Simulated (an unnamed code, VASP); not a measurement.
# Cross-check of InAs between VASP and the unnamed code

Aim: how closely do two programs agree when they are given the same cell, functional and k mesh?

Main program and level: unnamed code; plane waves, with VASP 6.6.1 beside it; zone-centre phonons at LDA and zone-centre phonons at PBEsol.

## 1. The structure

It takes space group F-43m (No. 216, cubic). Conventional cell: a = 6.032 Å, b = 6.032 Å, c = 6.032 Å, α = 90.00°, β = 90.00°, γ = 90.00°. Nearest to In lie 4 As at 2.61 Å. As has 4 In at 2.61 Å nearest. Farther neighbours are not listed.

## 2. The unnamed code: zone-centre phonons, LDA

The unnamed code runs on its default PAW (the set named soft_2) files.

Second derivatives magnify differences that forces hide, and they need a tight electronic threshold.

The input, input.yaml:

```yaml
crystal:
  lattice:
    - [0.0, 3.0161874123, 3.0161874123]
    - [3.0161874123, 0.0, 3.0161874123]
    - [3.0161874123, 3.0161874123, 0.0]
  atoms:
    - { symbol: In, position: [0.0, 0.0, 0.0] }
    - { symbol: As, position: [0.75, 0.75, 0.75] }
hamiltonian:
  xc: lda
  pseudopotentials: { kind: paw }
kpoints:
  mp_grid: { grid: [10, 10, 10] }
scf:
  occupations: { method: gaussian, width: 0.05 }
phonons:
  method: dfpt
  qpoints: [[0, 0, 0]]
```

The run is started by

```console
> dft run input.yaml --threads 4 --pin off --max-ram 9216MiB --backend cpu --events-out ev --progress --plain --runs-dir out
```

Numbers of over 12 decimals in the logs are rounded to 6 here.

The program printed:

```text
zone centre: on kpoints.mp_grid the ground state, and the responses unless they are solved on pairs of k-points, stand on 102 of the mesh's 1000 k-points, reduced under 8 symmetry operations, with k and −k counted as one. Each operation leaves every solved displacement unchanged or reverses it
Engine: dft, aarch64-unknown-linux-gnu
Pseudopotentials: kind: paw
Pseudopotential: In, paw, valence charge 13, recommended cutoff 420 eV (normal), In.paw
Pseudopotential: As, paw, valence charge 15, recommended cutoff 420 eV (normal), As.paw
Functional definition: SPW92
  exchange = slater_x
  correlation = pw_c
Crystal: 2 atoms, lattice volume = 54.879 Å³
Basis set: ecut = 420 eV, 1067 PW (Γ), exchange–correlation on 60×60×60 points (8 copies of the dense FFT grid, shifted against one another)
Bands: 18, of which v1, the nominal top of the filled ones, is band 14 counted from 1 (13 counted from 0)
Symmetry: 24 space group operations
k-points: 102 of 1000 (irreducible under 8 space group operations, time reversal used)
Non-local potential: In, projectors of the file, l = 0: 2, l = 1: 2, l = 2: 2, l = 3: 2
Non-local potential: As, projectors of the file, l = 0: 2, l = 1: 2, l = 2: 3, l = 3: 1
PAW form: soft (Blöchl's): semilocal exchange-correlation on the pseudo side does not see the compensation charge
PAW frozen core: In, regenerated for the run's functional, and the local potential with it (the file was generated under x = pbe(κ = 0.804, μ = 0.219515), c = pbe(β = 0.066725))
PAW frozen core: As, regenerated for the run's functional, and the local potential with it (the file was generated under x = pbe(κ = 0.804, μ = 0.219515), c = pbe(β = 0.066725))
PAW one-centre angular grid: In, 590 points (default); XC on 64 Gauss nodes
PAW one-centre angular grid: As, 590 points (default); XC on 64 Gauss nodes
Initial density: superposition of atomic densities (neutral atoms: chi_scale 0, normalization atom), corrected by the library's trained network
Initial wavefunctions: pseudopotential atomic-orbital guess
Functional: x = slater, c = lda
SCF iter   1: F=—  HF=-10231.253338 eV  |F-HF|=—  |Δ(HF+E_count)|=         —  Δρ=7.02e-3  dr2=2.20e-2  ethr=1.77e-3  ⟨swp⟩=6.0  Hψ=9191  notcnv=0
preconditioner: auto → none  [insulator: Δε(μ)=0.752 eV  Ē_g=14.611 eV  σ=0.050 eV  W_gap=0.67  n_scr=14 (ndim 8)  ℏωp=21.3 eV  f_vac=0.105  D(μ)=0.06/eV (n_scr^D=0)  ε∞_Penn≈3.1]
SCF iter   2: F=—  HF=-10231.245254 eV  |F-HF|=—  |Δ(HF+E_count)|=   8.08e-3  Δρ=2.43e-3  dr2=1.49e-3  ethr=7.86e-5  ⟨swp⟩=3.0  Hψ=3974  notcnv=0
SCF iter   3: F=—  HF=-10231.245042 eV  |F-HF|=—  |Δ(HF+E_count)|=   2.13e-4  Δρ=7.43e-4  dr2=2.12e-4  ethr=5.33e-6  ⟨swp⟩=3.0  Hψ=3748  notcnv=0
SCF iter   4: F=—  HF=-10231.245004 eV  |F-HF|=—  |Δ(HF+E_count)|=   3.79e-5  Δρ=2.46e-4  dr2=2.01e-5  ethr=7.56e-7  ⟨swp⟩=2.9  Hψ=3250  notcnv=0
SCF iter   5: F=—  HF=-10231.244999 eV  |F-HF|=—  |Δ(HF+E_count)|=   5.10e-6  Δρ=1.90e-5  dr2=1.55e-7  ethr=7.18e-8  ⟨swp⟩=2.4  Hψ=2626  notcnv=0
SCF iter   6: F=—  HF=-10231.244999 eV  |F-HF|=—  |Δ(HF+E_count)|=   2.00e-7  Δρ=4.36e-6  dr2=1.03e-8  ethr=5.55e-10  ⟨swp⟩=2.3  Hψ=2727  notcnv=0
SCF iter   7: F=—  HF=-10231.244999 eV  |F-HF|=—  |Δ(HF+E_count)|=  8.88e-10  Δρ=5.92e-7  dr2=1.19e-10  ethr=3.68e-11  ⟨swp⟩=2.1  Hψ=2169  notcnv=0
SCF iter   8: F=-10231.244999 eV  HF=-10231.244999 eV  |F-HF|=5.46e-12  |Δ(HF+E_count)|=  3.09e-11  Δρ=5.37e-8  dr2=6.00e-13  ethr=1.00e-12  ⟨swp⟩=6.0  Hψ=8189  notcnv=0
SCF 1 converged in 8 iterations: F = -10231.244999 eV  dr2 = 6.00e-13
  greatest PAW one-centre occupation: 0.999 electrons in one spin orbital (limit 2), on the As atom at site 1 (counted from 0), in its partial waves of l = 2
DFPT response loops at Γ: preconditioner auto → Kerker (q_TF=auto, 2.439 Å⁻¹) (partly filled bands, converged f_vac=0.086); β = 1.00, the filter's whole step (`scf.mixing.beta` (0.50) is not read by the response loops under this deck's `scf.mixing.preconditioner`; to damp them name `kerker` or `kerker_dos`, under which they read `scf.mixing.beta`, and type it under 1.00, their step now; both keys bind the ground state too); Broyden in place of MSR1
SCF converged after 8 iterations
Free energy (F): -10231.244999 eV
Harris-Foulkes:  -10231.244999 eV  (|F-HF|=5.46e-12)
Internal energy: -10231.244922 eV  (E = F + TS)
E sigma→0 (E₀):  -10231.244960 eV
Entropy (-TS):   -0.000077 eV (-0.039 meV/atom)
Fermi energy:    7.646166 eV
--- Per-component energies (eV) ---
  E_band       = -319.900909
  E_kinetic    = 348.400971
  E_local      = -3275.717549  (includes V_loc(G=0)·N_el)
  E_nonlocal   = -295.007046
  E_hartree    = 1580.346953
  E_xc         = -292.552838
  E_vxc        = -180.792958  (∫ρ·V_xc dr)
  E_paw        = -5769.756707  (= ΣΔE_a)
  E_vpaw       = -77.478251  (= ΣTr[D̂ρ^β])
  E_aug_tail   = 0.000036  (compensation charges beyond the density's cutoff)
  E_ewald      = -2529.318507
  E_core_change = 2.359766  (= ΣΔE_core)
  E_smearing   = -0.000077  (= −TS)
  E_closure    = 0.000000  (closes the sum)
  Σ components = -10231.244999   (vs F -10231.244999, Δ=0.00e0)
--- Band table (eV; the first three rows and the last of 102) ---
  k-point 0: bands = [... 10 lower, -4.3546, 7.2265, 7.6309, 7.6309, 7.6309, 11.4686, 11.4686, 11.4686]
  k-point 1: bands = [... 10 lower, -4.2481, 6.0139, 7.4990, 7.4990, 8.4663, 11.5219, 11.6607, 11.6607]
  k-point 2: bands = [... 10 lower, -3.9464, 4.5408, 7.2036, 7.2036, 8.7724, 12.0455, 12.0455, 12.1434]
  k-point 101: bands = [... 10 lower, -2.2569, 1.8024, 4.6771, 4.7416, 11.1714, 11.4179, 13.2786, 14.0210]
--- Phonons (Γ-DFPT): 2 representative perturbations + reference, on 102 of 1000 k-points (Σ response iterations 6) ---
  k mesh reduced under 8 symmetry operations, with k and −k counted as one. Each operation leaves every solved displacement unchanged or reverses it
  ASR residual: 8.488e-5 → 0.000e0 eV/Å²; symmetrization residual: 1.245e-6 eV/Å²
  ASR residual per site (eV/Å²): 8.49e-5 5.51e-5
  Γ frequencies (cm⁻¹): 0.00 0.00 0.00 212.30 212.30 212.30
  non-analytic LO–TO correction: not included (Born effective charges unavailable; polar crystals: no LO–TO splitting at Γ)
--- Phonons (arbitrary-q DFPT): 1 explicit q-point ---
  q = [0, 0, 0] (of the zone-centre solve; hermiticity 3.31e-7, symmetrization 4.13e-13): -0.00 -0.00 0.00 212.30 212.30 212.30
  sum rule: each row above includes the acoustic sum rule's correction from the zone centre's row sums; it moved no ω² by more than (0.45 cm⁻¹)²
```

Wall time 9.2 s (4 threads of Arm Neoverse V1, shared host); peak memory 0.59 GiB; 34 s of CPU time.

The column dr2 measures how far the density is from self-consistency, as an energy; F and HF (Harris–Foulkes) agree once it is small.

## 3. VASP: zone-centre phonons, LDA

The same cell, functional (in two slightly different forms), mesh and smearing now go to VASP, with its own data sets and cutoff.

Lines of VASP's logs that name or quote its potential files are left out.

The input, INCAR:

```
SYSTEM = InAs
PREC = Accurate
ENCUT = 450
EDIFF = 1E-08
NELM = 100
ISMEAR = 0
SIGMA = 0.05
LREAL = .FALSE.
ALGO = Normal
GGA = CA
NBANDS = 15
LORBIT = 11
LWAVE = .FALSE.
LCHARG = .FALSE.
KPAR = 8
IBRION = 8
ISIF = 2
```

The input, POSCAR:

```
InAs
1.0
    0.0000000000      3.0161874123      3.0161874123
    3.0161874123      0.0000000000      3.0161874123
    3.0161874123      3.0161874123      0.0000000000
In As
1 1
Direct
    0.0000000000      0.0000000000      0.0000000000
    0.7500000000      0.7500000000      0.7500000000
```

The input, KPOINTS:

```
Automatic mesh
0
Gamma
10 10 10
0 0 0
```

The projector-augmented-wave data sets are In_d and As (LDA family, release 64).

The run is started by

```console
> mpirun -np 8 vasp_std
```

The program printed:

```text
[banner, memory and clock lines left out]
running    8 mpi-ranks, on    1 nodes
 distrk:  each k-point on    1 cores,    8 groups
 distr:  one band on    1 cores,    1 groups

 POSCAR found type information on POSCAR InAs
 POSCAR found :  2 types and       2 ions
|                                                                             |
|           W    W    AA    RRRRR   N    N  II  N    N   GGGG   !!!           |
|           W    W   A  A   R    R  NN   N  II  NN   N  G    G  !!!           |
|           W    W  A    A  R    R  N N  N  II  N N  N  G       !!!           |
|           W WW W  AAAAAA  RRRRR   N  N N  II  N  N N  G  GGG   !            |
|           WW  WW  A    A  R   R   N   NN  II  N   NN  G    G                |
|           W    W  A    A  R    R  N    N  II  N    N   GGGG   !!!           |
|                                                                             |
|     For optimal performance we recommend to set                             |
|       NCORE = 2 up to number-of-cores-per-socket                            |
|     NCORE specifies how many cores store one orbital (NPAR=cpu/NCORE).      |
|     This setting can greatly improve the performance of VASP for DFT.       |
|     The default, NCORE=1 might be grossly inefficient on modern             |
|     multi-core architectures or massively parallel machines. Do your        |
|     Unfortunately you need to use the default for GW and RPA                |
|     calculations (for HF NCORE is supported but not extensively tested      |
|     yet).                                                                   |
|                                                                             |

 LDA part: xc-table for (Slater(with rela. corr.)+CA(PZ))
 , standard interpolation
 POSCAR, INCAR and KPOINTS ok, starting setup
 FFT: planning ... GRIDC
 FFT: planning ... GRID_SOFT
 FFT: planning ... GRID
 WAVECAR not read
 entering main loop
       N       E                     dE             d eps       ncg     rms          rms(c)
DAV:   1     0.106918914298E+03    0.10692E+03   -0.75982E+03  1417   0.115E+03
DAV:   2    -0.204564697006E+01   -0.10896E+03   -0.10501E+03  1536   0.289E+02
DAV:   3    -0.915258286703E+01   -0.71069E+01   -0.70727E+01  1802   0.765E+01
DAV:   4    -0.933720594478E+01   -0.18462E+00   -0.18449E+00  1743   0.138E+01
DAV:   5    -0.934548592417E+01   -0.82800E-02   -0.82798E-02  2085   0.250E+00    0.473E+00
DAV:   6    -0.907169320027E+01    0.27379E+00   -0.38287E-01  2238   0.111E+01    0.261E+00
DAV:   7    -0.903277621839E+01    0.38917E-01   -0.11137E-01  2021   0.314E+00    0.689E-01
DAV:   8    -0.902938206664E+01    0.33942E-02   -0.11877E-02  1828   0.133E+00    0.219E-01
DAV:   9    -0.902927733834E+01    0.10473E-03   -0.75675E-04  1788   0.251E-01    0.139E-01
DAV:  10    -0.902929971913E+01   -0.22381E-04   -0.11939E-04  2159   0.189E-01    0.695E-02
DAV:  11    -0.902930346923E+01   -0.37501E-05   -0.35554E-05  2145   0.115E-01    0.451E-02
DAV:  12    -0.902930106239E+01    0.24068E-05   -0.51262E-06  2072   0.308E-02    0.653E-03
DAV:  13    -0.902930111656E+01   -0.54170E-07   -0.69705E-07  1830   0.502E-03    0.119E-03
DAV:  14    -0.902930111159E+01    0.49752E-08   -0.23699E-08  1692   0.236E-03
   1 F= -.90293011E+01 E0= -.90292625E+01  d E =-.772005E-04
 Linear response reoptimize wavefunctions to high precision
DAV:   1    -0.902930111194E+01   -0.35402E-09   -0.34143E-09  1501   0.999E-04
DAV:   2    -0.902930111198E+01   -0.43428E-10   -0.91911E-10   993   0.254E-04
 Linear response DOF=           2
 Linear response progress:
  Degree of freedom:   1/  2
       N       E                     dE             d eps       ncg     rms          rms(c)
RMM:   1    -0.235315533223E+00   -0.23532E+00   -0.87867E-02  6934   0.492E+00
RMM:   2    -0.237859030010E+00   -0.25435E-02   -0.13842E-02  8681   0.105E+00    0.799E-02
RMM:   3    -0.237812753927E+00    0.46276E-04   -0.16547E-03  9436   0.324E-01    0.386E-02
RMM:   4    -0.237629726524E+00    0.18303E-03   -0.18223E-04  9686   0.107E-01    0.207E-02
RMM:   5    -0.237580857177E+00    0.48869E-04   -0.10474E-05 10076   0.397E-02    0.771E-03
RMM:   6    -0.237582534818E+00   -0.16776E-05   -0.44639E-06 10087   0.132E-02    0.191E-03
RMM:   7    -0.237593451040E+00   -0.10916E-04   -0.13901E-05 10218   0.395E-03    0.701E-04
RMM:   8    -0.237592505856E+00    0.94518E-06   -0.97118E-06 10182   0.167E-03    0.433E-04
RMM:   9    -0.237591366661E+00    0.11392E-05   -0.35197E-06 10320   0.712E-04    0.931E-05
RMM:  10    -0.237590703384E+00    0.66328E-06   -0.37527E-07 10343   0.304E-04    0.418E-05
RMM:  11    -0.237590611152E+00    0.92232E-07   -0.59272E-07 10946   0.146E-04    0.299E-05
RMM:  12    -0.237590471803E+00    0.13935E-06   -0.27796E-07 10426   0.773E-05    0.264E-05
RMM:  13    -0.237590469128E+00    0.26745E-08   -0.56186E-08  9854   0.488E-05    0.233E-06
 first order change of Fermi-energy  -0.53880E-04
 force on displaced ion       1 direction 1 :  -7.581   0.000   0.000
 Linear response progress:
  Degree of freedom:   2/  2
       N       E                     dE             d eps       ncg     rms          rms(c)
RMM:   1    -0.475712179770E-01   -0.47571E-01    0.63883E-02 10701   0.156E+00
RMM:   2    -0.452637317121E-01    0.23075E-02    0.16228E-03  8109   0.577E-01    0.110E-01
RMM:   3    -0.459597587191E-01   -0.69603E-03   -0.20101E-03  9410   0.248E-01    0.467E-02
RMM:   4    -0.461207706020E-01   -0.16101E-03   -0.16796E-04  9610   0.828E-02    0.107E-02
RMM:   5    -0.461493569063E-01   -0.28586E-04   -0.21460E-05  9923   0.309E-02    0.494E-03
RMM:   6    -0.461330529876E-01    0.16304E-04   -0.29739E-06  9633   0.807E-03    0.158E-03
RMM:   7    -0.461316837956E-01    0.13692E-05   -0.15231E-07 10456   0.269E-03    0.112E-03
RMM:   8    -0.461320003477E-01   -0.31655E-06   -0.43574E-08  9983   0.112E-03    0.652E-04
RMM:   9    -0.461326844643E-01   -0.68412E-06    0.70278E-08  9698   0.405E-04    0.724E-05
RMM:  10    -0.461327467109E-01   -0.62247E-07    0.30014E-08 10470   0.162E-04    0.722E-05
RMM:  11    -0.461327508688E-01   -0.41579E-08   -0.32500E-08 10936   0.618E-05    0.218E-05
 first order change of Fermi-energy   0.36944E-03
 force on displaced ion       2 direction 1 :  -7.574  -0.000  -0.000
 Linear response finished
```

OUTCAR, selected parts (step 3):

```text
ion  position               nearest neighbor table
   1  0.000  0.000  0.000-   2 2.61   2 2.61   2 2.61   2 2.61
   2  0.750  0.750  0.750-   1 2.61   1 2.61   1 2.61   1 2.61

  LATTYP: Found a face centered cubic cell.
 ALAT       =     6.0323748246

 Subroutine GETGRP returns: Found 24 space group operations
 (whereof 24 operations were pure point group operations)

The static configuration has the point symmetry T_d .

 Found     47 irreducible k-points:

   k-points           NKPTS =     47   k-points in BZ     NKDIM =     47   number of bands    NBANDS=     15

   dimension x,y,z NGX =    30 NGY =   30 NGZ =   30
   dimension x,y,z NGXF=    60 NGYF=   60 NGZF=   60

   ENCUT  =  450.0 eV  33.07 Ry    5.75 a.u.   7.38  7.38  7.38*2*pi/ulx,y,z

   NELECT =      18.0000    total number of electrons

 k-points in reciprocal lattice and weights: Automatic mesh
   0.00000000  0.00000000  0.00000000       0.001
   0.10000000  0.00000000  0.00000000       0.008
   0.20000000  0.00000000  0.00000000       0.008
   0.30000000  0.00000000  0.00000000       0.008
   0.40000000  0.00000000  0.00000000       0.008
   0.50000000  0.00000000  0.00000000       0.004
   0.10000000  0.10000000  0.00000000       0.006
   0.20000000  0.10000000  0.00000000       0.024
   0.30000000  0.10000000  0.00000000       0.024
[...]
-0.30000000  0.40000000  0.20000000       0.024
  -0.30000000  0.50000000  0.20000000       0.012

 average (electrostatic) potential at core
       1 -96.0485       2 -53.0479

  Total       -0.0019838     -0.0019838     -0.0019838     -0.0000000      0.0000000     -0.0000000
  in kB       -0.0579157     -0.0579157     -0.0579157     -0.0000000      0.0000000     -0.0000000
  external PRESSURE =      -0.0579157 kB  Pullay stress =       0.0000000 kB

  energy-cutoff  :      450.00
  volume of cell :       54.88
      direct lattice vectors                 reciprocal lattice vectors
     0.000000000  3.016187412  3.016187412    -0.165772192  0.165772192  0.165772192
     3.016187412  0.000000000  3.016187412     0.165772192 -0.165772192  0.165772192
     3.016187412  3.016187412  0.000000000     0.165772192  0.165772192 -0.165772192

 POSITION                                       TOTAL-FORCE (eV/Angst)
 -----------------------------------------------------------------------------------
      0.00000      0.00000      0.00000         0.000000     -0.000000     -0.000000
      4.52428      4.52428      4.52428        -0.000000      0.000000      0.000000
 -----------------------------------------------------------------------------------
    total drift:                                0.000000      0.000000      0.000000

 Eigenvectors and eigenvalues of the dynamical matrix
 ----------------------------------------------------

   1 f  =    6.390936 THz    40.155437 2PiTHz  213.178686 cm-1    26.430777 meV
             X         Y         Z           dx          dy          dz
      0.000000  0.000000  0.000000     0.106510   -0.581040   -0.214770
      4.524281  4.524281  4.524281    -0.131795    0.718976    0.265755

   2 f  =    6.390936 THz    40.155437 2PiTHz  213.178686 cm-1    26.430777 meV
             X         Y         Z           dx          dy          dz
      0.000000  0.000000  0.000000    -0.607126   -0.141187    0.080878
      4.524281  4.524281  4.524281     0.751256    0.174704   -0.100078

   3 f  =    6.390936 THz    40.155437 2PiTHz  213.178686 cm-1    26.430777 meV
             X         Y         Z           dx          dy          dz
      0.000000  0.000000  0.000000     0.123006   -0.193744    0.585158
      4.524281  4.524281  4.524281    -0.152208    0.239738   -0.724072

   4 f/i=    0.001406 THz     0.008835 2PiTHz    0.046901 cm-1     0.005815 meV
             X         Y         Z           dx          dy          dz
      0.000000  0.000000  0.000000     0.776865   -0.036754    0.007260
      4.524281  4.524281  4.524281     0.627822   -0.029702    0.005867

   5 f/i=    0.001406 THz     0.008835 2PiTHz    0.046901 cm-1     0.005815 meV
             X         Y         Z           dx          dy          dz
      0.000000  0.000000  0.000000    -0.013743   -0.139356    0.765058
      4.524281  4.524281  4.524281    -0.011106   -0.112620    0.618281

   6 f/i=    0.001406 THz     0.008835 2PiTHz    0.046901 cm-1     0.005815 meV
             X         Y         Z           dx          dy          dz
      0.000000  0.000000  0.000000     0.034852    0.764298    0.139844
      4.524281  4.524281  4.524281     0.028166    0.617667    0.113015

 ELASTIC MODULI CONTR FROM IONIC RELAXATION (kBar)
 Direction    XX          YY          ZZ          XY          YZ          ZX
 --------------------------------------------------------------------------------
 XX          -0.0000      0.0000      0.0000     -0.0000      0.0000      0.0000
 YY           0.0000     -0.0000      0.0000     -0.0000     -0.0000      0.0000
 ZZ           0.0000      0.0000     -0.0000      0.0000     -0.0000      0.0000
 XY          -0.0000     -0.0000      0.0000   -229.2236      0.0000      0.0000
 YZ           0.0000     -0.0000     -0.0000      0.0000   -229.2236      0.0000
 ZX           0.0000      0.0000      0.0000      0.0000      0.0000   -229.2236
 --------------------------------------------------------------------------------
```

## 4. Side by side

Known differences besides the PAW data sets themselves: the two LDA forms differ slightly; the data sets hold 28 valence electrons in the unnamed code (default PAW (the set named soft_2) files) and 18 in VASP; the cutoff is 420 eV in the unnamed code and 450 eV in VASP; the unnamed code makes its cores anew for this functional, VASP keeps those of its LDA data sets. Total energies have different zeros and are not compared.

Compared:

```
          quantity  unnamed  VASP  difference
mode 4 to 6 (cm⁻¹)   212.3  213.2     -0.41 %
```

(Continued in part 2 of 2.)

[Lines on the potential files, build, host, timing and source positions are cut from VASP's logs without a mark.]

[Logs are printed without paths, hosts, clocks, repeated set-up lines and the standing remarks that a program may print on its own settings, such as how far it seeks lower states.]

[Hosts, paths, dates, database ids (printed as entryN), source tags and the programs' standing remarks are cut or masked in the printed files.]
